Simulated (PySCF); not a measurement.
Gas-phase reaction: 3 SiF₂ + 3 Si₂H₅ ⇌ 3 SiHF₂ + 2 c-Si₃H₆

Energies from PySCF (xtb for GFN2), thermal terms from the rigid-rotor harmonic-oscillator model, ideal gas at 1 bar. † marks an energy on the PBE0/def2-TZVP geometry and frequencies; other levels use their own. 6-31G* has spherical d functions here. Open shells (unrestricted): Si₂H₅ (multiplicity 2), SiHF₂ (multiplicity 2); the rest are closed-shell singlets. GFN2 has no spin-polarisation term. B3LYP is the form with VWN-RPA correlation. Si₂H₅, SiHF₂, c-Si₃H₆: computed as isolated molecules; such fragments, hydroxides, amides, oligomers or adducts are transient or little studied in the gas. The harmonic model lacks anharmonicity and excited electronic states, which grow with temperature; levels with a mode under 35 cm⁻¹ are left out. Internal rotation in Si₂H₅ is treated as a harmonic vibration of one conformer, which makes the entropy rough.

ΔH° and ΔS° at 298 K: B3LYP/def2-TZVP† 1 kJ, -215 J/K; GFN2-xTB 154 kJ, -195 J/K; HF/6-31G* 37 kJ, -229 J/K; M06-2X/def2-TZVP† -39 kJ, -215 J/K.

Q: With the heat capacities included, give log10 K (1 bar) at 600, 1200, 1600, 1800, 2000 K from B3LYP/def2-TZVP†, GFN2-xTB, HF/6-31G*, M06-2X/def2-TZVP†.

A: 
```tsv
T (K)	B3LYP/def2-TZVP†	GFN2-xTB	HF/6-31G*	M06-2X/def2-TZVP†
600	-11.3	-23.4	-15.2	-7.8
1200	-10.9	-16.3	-13.3	-9.2
1600	-10.8	-14.4	-12.8	-9.5
1800	-10.7	-13.7	-12.6	-9.5
2000	-10.6	-13.2	-12.4	-9.6
```
